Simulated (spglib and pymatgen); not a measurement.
Simulated powder pattern, Cu Kα1, λ = 1.54056 Å (kinematic, ideal powder, no thermal factors, no anomalous dispersion; the 14 strongest lines at most, above 1 %, up to 2θ = 90°):

```tsv
2θ (°)	I/Imax (%)
10.24	54
20.56	15
31.94	100
36.79	64
40.09	16
41.82	21
43.84	41
53.59	37
62.19	16
63.76	13
66.77	11
70.20	25
71.65	8.9
87.95	11
```

Question: Which structure gives this pattern?
(A) Y3SnC, Pm-3m (No. 221), a = b = c = 4.8869 Å, α = β = γ = 90.00°
(B) Y3AlC3, Pmma (No. 51), a = 7.0540 Å, b = 3.5779 Å, c = 9.9649 Å, α = β = γ = 90.00°
(C) Y(AlC)3, P6₃/mmc (No. 194), a = b = 3.4174 Å, c = 17.2664 Å, α = β = 90.00°, γ = 120.00°
(D) Y3AlC, Pm-3m (No. 221), a = b = c = 4.8864 Å, α = β = γ = 90.00°

Answer: C, Y(AlC)3, P6₃/mmc (No. 194), a = b = 3.4174 Å, c = 17.2664 Å, α = β = 90.00°, γ = 120.00°

Other candidates: Y3AlC, DFT-relaxed, Materials Project mp-4448; Y3SnC, DFT-relaxed, Materials Project mp-10608; Y3AlC3, DFT-relaxed, Materials Project mp-1103810.

Coordinates from mp-1104050 of the Materials Project (computed, not measured). (spglib and pymatgen; tolerance 0.01 Å.)
